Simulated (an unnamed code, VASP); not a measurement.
## Cross-check of BiN between VASP and the unnamed code

Aim: how closely do two programs agree when they are given the same cell, functional and k mesh? The cell is invented: As first built, before any earlier steps moved the atoms: it takes the GaN structure with some of its atoms replaced by other elements, volume scaled by an estimate. It may not be a known or stable phase. The cell comes out of the VASP series on this material, whose earlier steps may have relaxed, scaled or displaced it; both programs get it as it stands.

Method: plane waves, with VASP 6.6.1 beside it; band structure at HSE06, in the unnamed code.

## 1. The starting structure

The structure is cubic, space group F-43m (No. 216). The conventional cell has a = 5.556 Å, b = 5.556 Å, c = 5.556 Å, α = 90.00°, β = 90.00°, γ = 90.00°. Nearest to Bi lie 4 N at 2.41 Å. Nearest to N lie 4 Bi at 2.41 Å. As first built, before any earlier steps moved the atoms: sites of the GaN structure (space group 216) filled with other elements, volume scaled by an estimate. Farther neighbours and most contacts between anions are not listed.

## 2. The unnamed code: band structure, HSE06

The unnamed code runs on its default PAW (the set named soft_2) files.

The same path points are solved in both programs, so levels can be compared one by one.

Input file input.yaml:

```yaml
crystal:
  lattice:
    - [0.0, 2.7780454068, 2.7780454068]
    - [2.7780454068, 0.0, 2.7780454068]
    - [2.7780454068, 2.7780454068, 0.0]
  atoms:
    - { symbol: Bi, position: [0.0, 0.0, 0.0] }
    - { symbol: "N", position: [0.25, 0.25, 0.25] }
hamiltonian:
  xc: { exchange: pbe, correlation: pbe, exx: { coeff: 0.25, omega: 0.2 } }
  pseudopotentials: { kind: paw }
kpoints:
  mp_grid: { grid: [4, 4, 4] }
  band_path:
    path:
      - [0.0, 0.0, 0.0]
      - [0.5, 0.0, 0.5]
      - [0.5, 0.2, 0.7]
      - [0.4, 0.35, 0.75]
      - [0.15, 0.15, 0.3]
      - [0.2, 0.2, 0.2]
      - [0.55, 0.4, 0.55]
      - [0.6, 0.25, 0.65]
      - [0.5, 0.25, 0.75]
      - [0.5, 0.5, 0.5]
      - [0.375, 0.375, 0.75]
      - [0.5, 0.0, 0.5]
    npoints: 1
scf:
  occupations: { method: gaussian, width: 0.02 }
  n_extra_bands: 7
output:
  forces: true
  stress: true
  eigenvalues: true
```

Run with:

```console
dft run input.yaml --threads 4 --pin off --max-ram 9216MiB --backend cpu --events-out ev --progress --plain --runs-dir out
```

Numbers of over 12 decimals in the logs are rounded to 6 here.

What it wrote:

```text
Warning: output.stress: scf.convergence.dr2_threshold = 1e-7 eV (the SCF's general default) is looser than the 2e-10 eV advised for a printed stress (1e-10 eV for each atom of the cell: 2). What an SCF threshold leaves in a stress goes as its square root, and in the free energy as the threshold itself, and one threshold admits the most on a small cell: [figures from the program's tests cut] Set scf.convergence.dr2_threshold to 2e-10 eV or tighter. The threshold is an SCF's pass mark: one that does not reach it within its budget of iterations ends unconverged, or closes short of it on a stop that the run arms, and scf.convergence.dr2_threshold's page says what that costs each kind of run
Warning: output.stress: scf.exx.energy_threshold = 1e-6 eV is looser than the 2e-8 eV advised for a stress under a hybrid functional (1e-8 eV for each atom of the cell: 2). Every SCF of the exchange loop can meet its threshold on dr2 while the loop round them stops early: no threshold on dr2 bounds what that leaves in the stress. Set scf.exx.energy_threshold to 2e-8 eV or tighter. The threshold is the loop's pass mark: a loop that does not reach it within its budget of cycles ends unconverged, and scf.exx.energy_threshold's page has the law
scf.n_extra_bands = 7 over 10 filled bands (N_el = 20.0): the run solves 17 bands
Engine: dft, aarch64-unknown-linux-gnu
Pseudopotentials: kind: paw
Pseudopotential: Bi, paw, valence charge 15, recommended cutoff 420 eV (normal), Bi.paw
Pseudopotential: N, paw, valence charge 5, recommended cutoff 420 eV (normal), N.paw
Functional definition: unnamed
  parameter a_1 = 0.25
  parameter omega_1 = 0.2/angstrom
  exchange = pbe_x + (-a_1)*pbe_x_sr(omega_1) + a_1*exact_x_sr(omega_1)
  correlation = pbe_c
Crystal: 2 atoms, lattice volume = 42.879 Å³
Basis set: ecut = 420 eV, 869 PW (Γ), exchange–correlation on 54×54×54 points (8 copies of the dense FFT grid, shifted against one another)
Bands: 17, of which v1, the nominal top of the filled ones, is band 10 counted from 1 (9 counted from 0)
Symmetry: 24 space group operations
Space group: F-43m (ITA 216), of the structure as read, at distance tolerance 3.5e-5 Å
k-points: 8 of 64 (time reversal used)
Non-local potential: Bi, projectors of the file, l = 0: 2, l = 1: 2, l = 2: 2, l = 3: 2
Non-local potential: N, projectors of the file, l = 0: 2, l = 1: 2, l = 2: 1
PAW form: soft (Blöchl's): semilocal exchange-correlation on the pseudo side does not see the compensation charge
PAW frozen core: Bi, regenerated for the run's functional, and the local potential with it (the file was generated under x = pbe(κ = 0.804, μ = 0.219515), c = pbe(β = 0.066725))
PAW frozen core: N, regenerated for the run's functional, and the local potential with it (the file was generated under x = pbe(κ = 0.804, μ = 0.219515), c = pbe(β = 0.066725))
PAW one-centre angular grid: Bi, 590 points (default); XC on 64 Gauss nodes
PAW one-centre angular grid: N, 110 points (default); XC on 64 Gauss nodes
Initial density: superposition of atomic densities (neutral atoms: chi_scale 0, normalization atom), corrected by the library's trained network
Initial wavefunctions: pseudopotential atomic-orbital guess
Functional: x = pbe(κ = 0.804, μ = 0.219515), c = pbe(β = 0.066725), warm-up for x = pbe(κ = 0.804, μ = 0.219515) + 0.25 (exact − pbe) at short range (hse, ω = 0.2 Å⁻¹), c = pbe(β = 0.066725)
SCF iter   1: F=—  HF=-12778.908324 eV  |F-HF|=—  |Δ(HF+E_count)|=         —  Δρ=4.72e-3  dr2=1.36e-2  ethr=1.77e-3  ⟨swp⟩=11.4  Hψ=715  notcnv=0
preconditioner: auto → none  [insulator: Δε(μ)=0.654 eV  Ē_g=22.143 eV  σ=0.020 eV  W_gap=0.50  n_scr=14 (ndim 8)  ℏωp=25.4 eV  f_vac=0.022  D(μ)=5.29/eV (n_scr^D=64)]
SCF iter   2: F=—  HF=-12778.911614 eV  |F-HF|=—  |Δ(HF+E_count)|=   3.29e-3  Δρ=6.71e-3  dr2=2.45e-2  ethr=6.82e-5  ⟨swp⟩=3.9  Hψ=378  notcnv=0
iter 3 solved again at ethr=3.47e-7 eV; its pass at ethr=6.82e-5 eV (dr2=6.94e-5 eV) is discarded
SCF iter   3: F=—  HF=-12778.907149 eV  |F-HF|=—  |Δ(HF+E_count)|=   4.46e-3  Δρ=4.96e-4  dr2=6.96e-5  ethr=3.47e-7  ⟨swp⟩=3.8  Hψ=623  notcnv=0
SCF iter   4: F=—  HF=-12778.907316 eV  |F-HF|=—  |Δ(HF+E_count)|=   1.67e-4  Δρ=7.57e-5  dr2=2.15e-6  ethr=3.47e-7  ⟨swp⟩=3.0  Hψ=294  notcnv=0
SCF iter   5: F=—  HF=-12778.907317 eV  |F-HF|=—  |Δ(HF+E_count)|=   1.00e-6  Δρ=1.32e-5  dr2=6.03e-8  ethr=1.07e-8  ⟨swp⟩=3.0  Hψ=284  notcnv=0
SCF iter   6: F=—  HF=-12778.907317 eV  |F-HF|=—  |Δ(HF+E_count)|=   8.98e-8  Δρ=2.45e-6  dr2=1.21e-9  ethr=3.02e-10  ⟨swp⟩=3.5  Hψ=264  notcnv=0
SCF iter   7: F=-12778.907317 eV  HF=-12778.907317 eV  |F-HF|=7.64e-11  |Δ(HF+E_count)|=   4.72e-9  Δρ=3.49e-7  dr2=3.47e-11  ethr=6.07e-12  ⟨swp⟩=3.6  Hψ=297  notcnv=0
SCF 1 converged in 7 iterations: F = -12778.907317 eV  dr2 = 3.47e-11
  greatest PAW one-centre occupation: 0.989 electrons in one spin orbital (limit 2), on the Bi atom at site 0 (counted from 0), in its partial waves of l = 2
Initial density: handed on by an earlier stage of this run
Initial wavefunctions: those handed on with the density
Functional: x = pbe(κ = 0.804, μ = 0.219515) + 0.25 (exact − pbe) at short range (hse, ω = 0.2 Å⁻¹), c = pbe(β = 0.066725)
Exchange kernel: α = 0.2500, screened, ω = 0.2000 Å⁻¹, Wigner–Seitz truncation, v(0) = 1099.3072 eV·Å³, q-mesh 4×4×4, nearest image of the exchange supercell L = 15.71 Å, pair-density grid 18×18×18, without the augmentation charges, whose exchange is taken in its separable form by FFT convolution over the k-point mesh (sized by the pseudopotential files, 24×24×24 at the most), smooth part of the exact exchange by density-matrix convolution
Frozen-core exchange: fock
iter 1 solved again at ethr=6.81e-5 eV; its pass at ethr=1.00e-1 eV (dr2=1.36e-2 eV) is discarded
SCF iter   1: F=—  HF=-12781.990943 eV  |F-HF|=—  |Δ(HF+E_count)|=         —  Δρ=6.67e-3  dr2=1.40e-2  ethr=6.81e-5  ⟨swp⟩=4.1  Hψ=691  notcnv=0
preconditioner: auto → none  [insulator: Δε(μ)=0.414 eV  Ē_g=24.296 eV  σ=0.020 eV  W_gap=0.50  n_scr=14 (ndim 8)  ℏωp=25.4 eV  f_vac=0.016  D(μ)=5.29/eV (n_scr^D=64)]
[...]
SCF 2 converged in 6 iterations: F = -12781.985678 eV  dr2 = 3.49e-8
hybrid outer 1: dexx = +4.852e-3 eV, tail = 1.89e-3 eV
Exchange kernel: α = 0.2500, screened, ω = 0.2000 Å⁻¹, Wigner–Seitz truncation, v(0) = 1099.3072 eV·Å³, q-mesh 4×4×4, nearest image of the exchange supercell L = 15.71 Å, pair-density grid 18×18×18, without the augmentation charges, whose exchange is taken in its separable form by FFT convolution over the k-point mesh (sized by the pseudopotential files, 24×24×24 at the most), smooth part of the exact exchange by density-matrix convolution
Frozen-core exchange: fock
[...]
preconditioner: auto → none  [insulator: Δε(μ)=0.411 eV  Ē_g=24.289 eV  σ=0.020 eV  W_gap=0.50  n_scr=14 (ndim 8)  ℏωp=25.4 eV  f_vac=0.016  D(μ)=5.29/eV (n_scr^D=64)]
[...]
SCF iter   4: F=—  HF=-12781.991079 eV  |F-HF|=—  |Δ(HF+E_count)|=   1.84e-7  Δρ=9.94e-6  dr2=1.59e-5  ethr=2.23e-9  ⟨swp⟩=3.0  Hψ=280  notcnv=0
SCF iter   5: F=—  HF=-12781.991166 eV  |F-HF|=—  |Δ(HF+E_count)|=   8.72e-5  Δρ=1.39e-4  dr2=1.50e-5  ethr=1.21e-10  ⟨swp⟩=5.8  Hψ=561  notcnv=0
SCF iter   6: F=-12781.991163 eV  HF=-12781.991163 eV  |F-HF|=1.75e-7  |Δ(HF+E_count)|=   3.29e-6  Δρ=1.83e-5  dr2=7.63e-7  ethr=1.21e-10  ⟨swp⟩=5.0  Hψ=417  notcnv=0
SCF 3 stopped early in 6 iterations: F = -12781.991163 eV  dr2 = 7.63e-7
hybrid outer 2: dexx = +9.683e-5 eV, tail = 1.47e-5 eV, Δε = 3.13e-2 eV (about 1.24e-3 eV left of the loop's levels)
Exchange kernel: α = 0.2500, screened, ω = 0.2000 Å⁻¹, Wigner–Seitz truncation, v(0) = 1099.3072 eV·Å³, q-mesh 4×4×4, nearest image of the exchange supercell L = 15.71 Å, pair-density grid 18×18×18, without the augmentation charges, whose exchange is taken in its separable form by FFT convolution over the k-point mesh (sized by the pseudopotential files, 24×24×24 at the most), smooth part of the exact exchange by density-matrix convolution
Frozen-core exchange: fock
SCF iter   1: F=—  HF=-12781.991148 eV  |F-HF|=—  |Δ(HF+E_count)|=         —  Δρ=8.97e-5  dr2=6.05e-6  ethr=4.32e-8  ⟨swp⟩=3.1  Hψ=284  notcnv=0
preconditioner: auto → none  [insulator: Δε(μ)=0.406 eV  Ē_g=24.288 eV  σ=0.020 eV  W_gap=0.50  n_scr=14 (ndim 8)  ℏωp=25.4 eV  f_vac=0.016  D(μ)=5.29/eV (n_scr^D=64)]
SCF iter   2: F=—  HF=-12781.991147 eV  |F-HF|=—  |Δ(HF+E_count)|=   1.17e-6  Δρ=5.58e-6  dr2=1.36e-6  ethr=2.60e-8  ⟨swp⟩=2.5  Hψ=224  notcnv=0
SCF iter   3: F=—  HF=-12781.991165 eV  |F-HF|=—  |Δ(HF+E_count)|=   1.80e-5  Δρ=5.73e-5  dr2=2.04e-6  ethr=2.84e-11  ⟨swp⟩=5.0  Hψ=519  notcnv=0
SCF iter   4: F=—  HF=-12781.991164 eV  |F-HF|=—  |Δ(HF+E_count)|=   4.30e-7  Δρ=3.81e-6  dr2=1.96e-8  ethr=2.84e-11  ⟨swp⟩=5.0  Hψ=397  notcnv=0
SCF iter   5: F=—  HF=-12781.991164 eV  |F-HF|=—  |Δ(HF+E_count)|=   1.06e-9  Δρ=6.40e-7  dr2=1.66e-8  ethr=2.18e-11  ⟨swp⟩=3.0  Hψ=266  notcnv=0
SCF iter   6: F=—  HF=-12781.991164 eV  |F-HF|=—  |Δ(HF+E_count)|=   7.28e-8  Δρ=6.78e-6  dr2=2.99e-8  ethr=1.00e-12  ⟨swp⟩=5.0  Hψ=393  notcnv=0
SCF iter   7: F=-12781.991164 eV  HF=-12781.991164 eV  |F-HF|=2.87e-10  |Δ(HF+E_count)|=   6.24e-9  Δρ=7.17e-7  dr2=7.80e-10  ethr=1.00e-12  ⟨swp⟩=4.1  Hψ=339  notcnv=0
SCF 4 converged in 7 iterations: F = -12781.991164 eV  dr2 = 7.80e-10
  Residual-converged pass: ⟨swp⟩=2.0  Hψ=174  notcnv=0  max |occ|·‖R‖ = 2.1e-6 eV (tolerance 2.4e-6 eV)  dr2=7.80e-10  dr2_onsite=9.51e-12  max |Δocc| = 9.0e-187
hybrid outer 3: dexx = +6.522e-8 eV, tail = 9.14e-9 eV, Δε = 9.76e-4 eV (about 4.92e-5 eV left of the loop's levels)
NSCF: frozen V_eff on 12 k-points
hybrid SCF converged: 3 outer / 19 inner (+7 warm-up), last move |dexx| = 6.52e-8 eV, tail = 9.14e-9 eV
Stability not checked: this state was not tested for a lower state beside it, because the functional holds exact exchange (a hybrid, or Hartree-Fock), whose exchange loop this test does not read (fock_operator; see scf.lower_state_search)
Free energy (F): -12781.991164 eV
Frozen-core exchange: fock
Harris-Foulkes:  -12781.991164 eV  (|F-HF|=2.87e-10)
Internal energy: -12781.990107 eV  (E = F + TS)
E sigma→0 (E₀):  -12781.990636 eV
Entropy (-TS):   -0.001058 eV (-0.529 meV/atom)
Fermi energy:    9.652583 eV
--- Per-component energies (eV) ---
  E_band       = -138.182829
  E_kinetic    = 425.098235
  E_local      = -1729.306466  (includes V_loc(G=0)·N_el)
  E_nonlocal   = 609.531138
  E_hartree    = 557.565034
  E_xc         = -169.062279
  E_vxc        = -174.921078  (∫ρ·V_xc dr)
  E_exx        = -47.716401  (= α·E_x^exact, valence–valence)
  E_paw        = -10787.036100  (= ΣΔE_a)
  E_vpaw       = -288.281623  (= ΣTr[D̂ρ^β])
  E_aug_tail   = -0.000361  (compensation charges beyond the density's cutoff)
  E_ewald      = -1641.193131
  E_core_change = 0.130226  (= ΣΔE_core)
  E_smearing   = -0.001058  (= −TS)
  E_closure    = 0.000000  (closes the sum)
  Σ components = -12781.991164   (vs F -12781.991164, Δ=1.82e-12)
--- Forces (eV/Å), atoms counted from 1 ---
  atom   1  Bi    -0.00000000     0.00000000    -0.00000000
  atom   2  N      0.00000000    -0.00000000     0.00000000
  max |Σ_I F_I| component: 2.96e-16 eV/Å
--- Stress (GPa, compression-positive) ---
       -3.570520       0.000000      -0.000000
       -0.000000      -3.570520       0.000000
       -0.000000       0.000000      -3.570520
  P = ⅓ Tr σ = -3.5705 GPa (-35.705 kbar)
--- Band table (eV; the first three rows and the last of 8) ---
  k-point 0: bands = [... 6 lower, 1.2804, 6.8197, 6.8197, 6.8197, 12.8209, 12.8209, 12.8209, 16.1605, ... 3 higher]
  k-point 1: bands = [... 6 lower, -0.1713, 6.3286, 6.3286, 6.5541, 11.9871, 13.3714, 13.3714, 17.8867, ... 3 higher]
  k-point 2: bands = [... 6 lower, -1.8580, 5.9249, 5.9249, 6.0206, 12.8413, 13.5999, 13.5999, 17.4760, ... 3 higher]
  k-point 7: bands = [... 6 lower, -2.3985, 3.9686, 4.1199, 9.6526, 11.7787, 12.0048, 15.5048, 16.7685, ... 3 higher]
```

The job ended after 13 s (4 threads of Arm Neoverse V2, shared host; peak memory 0.62 GiB; 46 s of CPU time).

The column dr2 measures how far the density is from self-consistency, as an energy; F and HF (Harris–Foulkes) agree once it is small.

(Part 1 of 2 ends here.)

[Lines on the potential files, build, host, timing and source positions are cut from VASP's logs without a mark.]

[Logs are printed without paths, hosts, clocks, repeated set-up lines and the standing remarks that a program may print on its own settings, such as how far it seeks lower states.]

[Hosts, paths, dates, database ids (printed as entryN), source tags and the programs' standing remarks are cut or masked in the printed files.]
